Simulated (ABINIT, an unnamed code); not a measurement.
**Cs2AgSbBr6 (Fm-3m): G0W0 with ABINIT, start to end**

Wanted: ground state, empty states, screening and self-energy for Cs2AgSbBr6 (Fm-3m).

Program: ABINIT 10.8.3. Level of theory: PBEsol and many-body steps on it, plane waves. Results are calculated unless marked as measured.

**The experiments to reproduce.**

- Gap 2.18 eV: indirect optical gap from Tauc plot; photothermal deflection spectroscopy; film (solution-processed film on quartz, about 200 nm thick) (“Bandgap Lowering in Mixed Alloys of Cs2Ag(SbxBi1-x)Br6 Double Perovskite Thin Films”, 2020, arxiv:2007.00388).

Report form: the programs' logs are mostly left out.

## 1. The starting structure

It takes space group Fm-3m (No. 225, cubic). The conventional cell has a = 11.379 Å, b = 11.379 Å, c = 11.379 Å, α = 90.00°, β = 90.00°, γ = 90.00°. Cs has 12 Br at 4.02 Å nearest. Nearest to Ag lie 6 Br at 2.86 Å. Sb has 6 Br at 2.83 Å nearest. Nearest to Br lie 1 Sb at 2.83 Å and 1 Ag at 2.86 Å and 4 Cs at 4.02 Å. Farther neighbours and most contacts between anions are not listed.

The cell and positions are those that the Materials Project relaxed with its own functionals (PBE, PBE+U or r2SCAN), kept fixed. Spin-orbit coupling is left out unless a step names it.

## 2. Ground state

This step: ABINIT 10.8.3; DFT, PBEsol, plane waves, norm-conserving pseudopotentials.

The ground-state density comes first.

File run.abi:

```
acell 3*1.0 Angstrom
rprim 
  0.000000000000 5.689253000000 5.689253000000
  5.689253000000 0.000000000000 5.689253000000
  5.689253000000 5.689253000000 0.000000000000
ntypat 4
znucl 55 47 51 35
natom 10
typat 1 1 2 3 4 4 4 4 4 4
xred 
  0.750000000000 0.750000000000 0.750000000000
  0.250000000000 0.250000000000 0.250000000000
  0.500000000000 0.500000000000 0.500000000000
  0.000000000000 0.000000000000 0.000000000000
  0.751554000000 0.248446000000 0.248446000000
  0.248446000000 0.248446000000 0.751554000000
  0.248446000000 0.751554000000 0.751554000000
  0.248446000000 0.751554000000 0.248446000000
  0.751554000000 0.248446000000 0.751554000000
  0.751554000000 0.751554000000 0.248446000000
pp_dirpath "pseudos"
pseudos "Cs.upf, Ag.upf, Sb.upf, Br.upf"
ecut 40
ngkpt 4 4 4
nshiftk 1
shiftk 0 0 0
kptopt 1
chksymbreak 0
nband 90
occopt 1
tolvrs 1e-08
nstep 60
prtwf 0
optforces 0
optstress 0
indata_prefix "in"
outdata_prefix "out"
tmpdata_prefix "tmp"
```

Command:

```bash
$ OMP_NUM_THREADS=1 mpirun -n 4 abinit run.abi > log
```

Wall time 10 min (4 MPI ranks of Arm Neoverse V2, shared host); peak memory 1.5 GiB; 41 min of CPU time.

Numbers from this step:

* total energy: -34463.0423 eV
* gap: 0.8123 eV
* k of the valence top: 0.5, 0.5, 0
* k of the conduction bottom: 0.5, 0, 0
* least direct gap: 1.965 eV

The gap is indirect, with the least direct gap 1.15 eV higher.

## 3. Bands along the symmetry lines

Levels along a band path, at the cheap level, show where the edges lie and whether the meshes to come will hold them.

run.abi, as its differences from that of step 2:

```diff
@@ -23,14 +23,34 @@
 ecut 40
-ngkpt 4 4 4
-nshiftk 1
-shiftk 0 0 0
-kptopt 1
-chksymbreak 0
-nband 90
-occopt 1
-tolvrs 1e-08
-nstep 60
+iscf -2
+irdden 1
+kptopt 0
+nkpt 20
+kpt 
+  0.00000000 0.00000000 0.00000000
+  0.16666667 0.00000000 0.16666667
+  0.33333333 0.00000000 0.33333333
+  0.50000000 0.00000000 0.50000000
+  0.54166667 0.08333333 0.54166667
+  0.58333333 0.16666667 0.58333333
+  0.62500000 0.25000000 0.62500000
+  0.37500000 0.37500000 0.75000000
+  0.25000000 0.25000000 0.50000000
+  0.12500000 0.12500000 0.25000000
+  0.00000000 0.00000000 0.00000000
+  0.16666667 0.16666667 0.16666667
+  0.33333333 0.33333333 0.33333333
+  0.50000000 0.50000000 0.50000000
+  0.50000000 0.41666667 0.58333333
+  0.50000000 0.33333333 0.66666667
+  0.50000000 0.25000000 0.75000000
+  0.50000000 0.16666667 0.66666667
+  0.50000000 0.08333333 0.58333333
+  0.50000000 0.00000000 0.50000000
+istwfk *1
+nband 88
+nbdbuf 2
+tolwfr 1e-08
+nstep 40
 prtwf 0
-optforces 0
-optstress 0
+prtvol 0
 indata_prefix "in"
```

Wall time 11 min (4 MPI ranks); peak memory 1.5 GiB; 45 min of CPU time.

This step gave:

```yaml
gap: 0.8123 eV
k_of_the_valence_top: 0.5, 0, 0.5
k_of_the_conduction_bottom: 0.5, 0.5, 0.5
least_direct_gap: 1.842 eV
```

The gap is 0.812 eV, as in the run before at this level.

The electronic bands at the labelled points (eV, zero at the top of the highest filled band):

| point | band 78 | band 79 | band 80 | band 81 | band 82 | band 83 | band 84 | band 85 |
| --- | --- | --- | --- | --- | --- | --- | --- | --- |
| Γ | -1.25 | -1.25 | -0.96 | -0.96 | 1.89 | 1.89 | 1.89 | 3.39 |
| X | -1.60 | -1.26 | -0.96 | 0.00 | 2.31 | 2.31 | 2.63 | 3.79 |
| U | -1.57 | -1.44 | -1.21 | -0.19 | 1.83 | 2.55 | 2.77 | 4.51 |
| jump to K | -1.57 | -1.44 | -1.21 | -0.19 | 1.83 | 2.55 | 2.77 | 4.51 |
| Γ | -1.25 | -1.25 | -0.96 | -0.96 | 1.89 | 1.89 | 1.89 | 3.39 |
| L | -1.52 | -1.36 | -1.36 | -1.17 | 0.81 | 3.14 | 3.14 | 4.70 |
| W | -1.49 | -1.49 | -1.44 | -0.10 | 2.11 | 2.49 | 2.49 | 4.67 |
| X | -1.60 | -1.26 | -0.96 | 0.00 | 2.31 | 2.31 | 2.63 | 3.79 |

## 4. Empty states on the mesh, 2×2×2 mesh, 250 bands

The sums over transitions need many empty states on a uniform mesh; this step solves for them.

File run.abi:

```
acell 3*1.0 Angstrom
rprim 
  0.000000000000 5.689253000000 5.689253000000
  5.689253000000 0.000000000000 5.689253000000
  5.689253000000 5.689253000000 0.000000000000
ntypat 4
znucl 55 47 51 35
natom 10
typat 1 1 2 3 4 4 4 4 4 4
xred 
  0.750000000000 0.750000000000 0.750000000000
  0.250000000000 0.250000000000 0.250000000000
  0.500000000000 0.500000000000 0.500000000000
  0.000000000000 0.000000000000 0.000000000000
  0.751554000000 0.248446000000 0.248446000000
  0.248446000000 0.248446000000 0.751554000000
  0.248446000000 0.751554000000 0.751554000000
  0.248446000000 0.751554000000 0.248446000000
  0.751554000000 0.248446000000 0.751554000000
  0.751554000000 0.751554000000 0.248446000000
pp_dirpath "pseudos"
pseudos "Cs.upf, Ag.upf, Sb.upf, Br.upf"
ecut 40
ngkpt 2 2 2
nshiftk 1
shiftk 0 0 0
kptopt 1
chksymbreak 0
iscf -2
irdden 1
istwfk *1
nband 250
nbdbuf 22
tolwfr 1e-09
nstep 60
prtvol 0
indata_prefix "in"
outdata_prefix "out"
tmpdata_prefix "tmp"
```

Command:

```bash
$ OMP_NUM_THREADS=1 mpirun -n 3 abinit run.abi > log
```

Run time: 8.8 min. Hardware: 3 MPI ranks; peak memory 0.92 GiB; 26 min of CPU time.

This step gave:

- gap: 0.8123 eV
- k of the valence top: 0.5, 0.5, 0
- k of the conduction bottom: 0.5, 0, 0
- least direct gap: 1.981 eV
- k points computed: 3
- lowest point of the top converged band, above the valence top: 27.47 eV

On this mesh the gap is 0.812 eV.

## 5. Screening, 2×2×2 mesh, 228 bands, screening to 81.6 eV

The RPA dielectric matrix is built and inverted for each q.

This step: RPA screening on PBEsol, plane waves, norm-conserving pseudopotentials.

run.abi, as its differences from that of step 4:

```diff
@@ -28,10 +28,11 @@
 chksymbreak 0
-iscf -2
-irdden 1
 istwfk *1
-nband 250
-nbdbuf 22
-tolwfr 1e-09
-nstep 60
-prtvol 0
+occopt 1
+irdwfk 1
+optdriver 3
+nband 228
+ecuteps 3
+inclvkb 2
+awtr 1
+symchi 1
 indata_prefix "in"
```

Command:

```bash
$ OMP_NUM_THREADS=1 mpirun -n 4 abinit run.abi > log
```

Run time: 8.1 min. Hardware: 4 MPI ranks; peak memory 8.4 GiB.

Numbers from this step:

| Item | Value |
| --- | --- |
| ε∞ with local fields, on this mesh, along the program's q direction | 6.613 |
| the same without local fields | 7.796 |
| plasma frequency | 24.63 eV |
| plane waves in the screening matrix | 609 |

Local fields lower ε∞ by 15 %. On a Γ-centred mesh this coarse the value itself is usually too large, while a short band sum pulls it down.

## 6. Self-energy, 2×2×2 mesh, 228 bands, screening to 81.6 eV

The self-energy is evaluated for the states that the input lists, and the levels follow from it, in one-shot runs by the linearised quasiparticle equation.

This step: G0W0 on PBEsol, plane waves, norm-conserving pseudopotentials.

run.abi, as its differences from that of step 5:

```diff
@@ -31,8 +31,19 @@
 irdwfk 1
-optdriver 3
+optdriver 4
 nband 228
+gwcalctyp 0
+ecutsigx 40
+symsigma 1
+nkptgw 3
+kptgw 
+  0.5000000000 0.5000000000 0.0000000000
+  0.5000000000 0.0000000000 0.0000000000
+  0.0000000000 0.0000000000 0.0000000000
+bdgw 
+  80 83
+  79 84
+  80 84
 ecuteps 3
-inclvkb 2
-awtr 1
-symchi 1
+irdscr 1
+ppmodel 1
 indata_prefix "in"
```

Wall time 73 s (4 MPI ranks); peak memory 5.8 GiB.

Numbers from this step:

```
G0W0 gap on the points computed              : 2.393 eV
starting gap on the mesh                     : 0.8123 eV
k of the valence top                         : 0.5, 0.5, 0
k of the conduction bottom                   : 0.5, 0, 0
Z at the valence top                         : 0.791
Z at the conduction bottom                   : 0.809
least direct G0W0 gap on the computed points : 3.636 eV
```

The gap on the mesh goes from 0.81 eV to 2.39 eV, a correction of +1.58 eV.

Limits: finite bands, cutoff and mesh; d shell near the gap, gap tends to lie low; no spin-orbit coupling; coarse k mesh. v1 is the top filled band, c1 the lowest empty one. The levels before and after the correction (eV, zero at the valence-band top of each column):

|  | conduction bottom | valence top |
| --- | --- | --- |
| Kohn-Sham | 0.81 | 0.00 |
| G0W0 | 2.39 | 0.00 |

|  | level | energy (eV) |
| --- | --- | --- |
| Kohn-Sham | (0.5 0.5 0) v2 | -0.962 |
| Kohn-Sham | (0.5 0.5 0) v1 | 0.000 |
| Kohn-Sham | (0.5 0.5 0) c1-c2 | 2.314 |
| Kohn-Sham | (0.5 0 0) v3-v2 | -1.364 |
| Kohn-Sham | (0.5 0 0) v1 | -1.169 |
| Kohn-Sham | (0.5 0 0) c1 | 0.812 |
| Kohn-Sham | (0.5 0 0) c2-c3 | 3.144 |
| G0W0 | (0.5 0.5 0) v2 | -1.125 |
| G0W0 | (0.5 0.5 0) v1 | 0.000 |
| G0W0 | (0.5 0.5 0) c1-c2 | 3.766 |
| G0W0 | (0.5 0 0) v3-v2 | -1.846 |
| G0W0 | (0.5 0 0) v1 | -1.243 |
| G0W0 | (0.5 0 0) c1 | 2.393 |
| G0W0 | (0.5 0 0) c2-c3 | 4.485 |

## 7. Where the time went

Times are wall times on the hardware named with each run, good to a factor of about two.

| step | time | share | memory (GiB) |
| --- | --- | --- | --- |
| ground state | 10 min | 26 % | 1.5 |
| bands along the symmetry lines | 11 min | 28 % | 1.5 |
| empty states on the mesh | 8.8 min | 22 % | 0.92 |
| screening | 8.1 min | 20 % | 8.4 |
| self-energy | 73 s | 3 % | 5.8 |

## 8. Results

* PBEsol gap: 0.81 eV, indirect
* G0W0 gap on the mesh: 2.39 eV
* GW settings: 2×2×2 mesh, 228 bands, screening to 81.6 eV, Godby-Needs plasmon pole
* known limits: not at the basis limit; d shell near the gap, gap tends to lie low; no spin-orbit coupling; coarse k mesh

In words: G0W0 moves the gap on the mesh from 0.81 eV to 2.39 eV (+1.58 eV), with Z of 0.79 and 0.81 at the edges. Local fields lower the RPA ε∞ on this mesh from 7.80 to 6.61; a Γ-centred mesh this coarse tends to raise both, most where the direct gap is narrow, while a short band sum lowers them. Against experiment, by G0W0@PBEsol: the gap of 2.39 eV lies +0.21 eV from the measured 2.18 eV (indirect, 2020). The calculation has static nuclei and no excitons; a measured gap holds zero-point and thermal motion, which mostly lowers it. Bands and cutoff are finite, so the gap is not at the basis limit. The miss can reach some tenths of an eV and take either sign; the mesh is an error of its own. The 2×2×2 mesh is coarse for this cell, which bears on the long-range parts of exchange and screening. A d shell, filled or nearly so, lies near the gap. One-shot GW converges very slowly in bands there, not always from below, and on a semilocal start the gap tends to come out low; starts rich in exact exchange can overshoot instead. The many-body steps are scalar-relativistic: spin-orbit coupling is not in them.

[Paths, hosts, dates, memory and timing lines, banners, echoed tables and standing remarks are left out of the program output.]

[Logs are printed without paths, hosts, clocks, repeated set-up lines and the standing remarks that a program may print on its own settings, such as how far it seeks lower states.]

[Runs of the session that timed out or met a known fault of the program may be left out.]

[Hosts, paths, dates, database ids (printed as entryN), source tags and the programs' standing remarks are cut or masked in the printed files.]

[G0W0 gaps are taken among the corrected bands and points alone; a level outside them can change the order at an edge.]

[Where the unnamed code stands beside ABINIT at settings called matched, ABINIT's density can come from a denser mesh and the files from another edition; pairs whose starting gaps differed by over 0.03 eV were left out, so agreement reads better than it is.]
